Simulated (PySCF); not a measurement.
Gas-phase reaction: 3 SiH2(NH2)2 ⇌ 2 H2SiNH + 2 H2 + Si(NH2)4

Energies from PySCF, thermal terms from the rigid-rotor harmonic-oscillator model, ideal gas at 1 bar. † marks an energy on the PBE0/def2-TZVP geometry and frequencies; other levels use their own. All species are closed-shell singlets. No R ln 2 is added for the mirror-image form of SiH2(NH2)2. SiH2(NH2)2, H2SiNH, Si(NH2)4: computed as isolated molecules; such fragments, hydroxides, amides, oligomers or adducts are transient or little studied in the gas. The harmonic model lacks anharmonicity and excited electronic states, which grow with temperature; levels with a mode under 35 cm⁻¹ are left out. Internal rotation in SiH2(NH2)2, Si(NH2)4 is treated as a harmonic vibration of one conformer, which makes the entropy rough.

ΔH° and ΔS° at 298 K: BLYP/def2-TZVP† 352 kJ, 219 J/K; PBE0/def2-TZVP 440 kJ, 219 J/K; LDA/def2-TZVP† 450 kJ, 219 J/K; ωB97M-V/def2-TZVP† 425 kJ, 219 J/K; ωB97X-V/def2-TZVP† 446 kJ, 219 J/K.

Problem. With the heat capacities included, give log10 K (1 bar) at 1200, 1600, 1800, 2000, 2500 K from BLYP/def2-TZVP†, PBE0/def2-TZVP, LDA/def2-TZVP†, ωB97M-V/def2-TZVP†, ωB97X-V/def2-TZVP†.

Solution. 
```json
[
 {"T (K)": "1200", "BLYP/def2-TZVP†": "-3.3", "PBE0/def2-TZVP": "-7.2", "LDA/def2-TZVP†": "-7.6", "ωB97M-V/def2-TZVP†": "-6.5", "ωB97X-V/def2-TZVP†": "-7.4"},
 {"T (K)": "1600", "BLYP/def2-TZVP†": "0.5", "PBE0/def2-TZVP": "-2.4", "LDA/def2-TZVP†": "-2.7", "ωB97M-V/def2-TZVP†": "-1.9", "ωB97X-V/def2-TZVP†": "-2.6"},
 {"T (K)": "1800", "BLYP/def2-TZVP†": "1.8", "PBE0/def2-TZVP": "-0.8", "LDA/def2-TZVP†": "-1.1", "ωB97M-V/def2-TZVP†": "-0.4", "ωB97X-V/def2-TZVP†": "-1.0"},
 {"T (K)": "2000", "BLYP/def2-TZVP†": "2.8", "PBE0/def2-TZVP": "0.5", "LDA/def2-TZVP†": "0.2", "ωB97M-V/def2-TZVP†": "0.9", "ωB97X-V/def2-TZVP†": "0.3"},
 {"T (K)": "2500", "BLYP/def2-TZVP†": "4.5", "PBE0/def2-TZVP": "2.7", "LDA/def2-TZVP†": "2.5", "ωB97M-V/def2-TZVP†": "3.0", "ωB97X-V/def2-TZVP†": "2.6"}
]
```
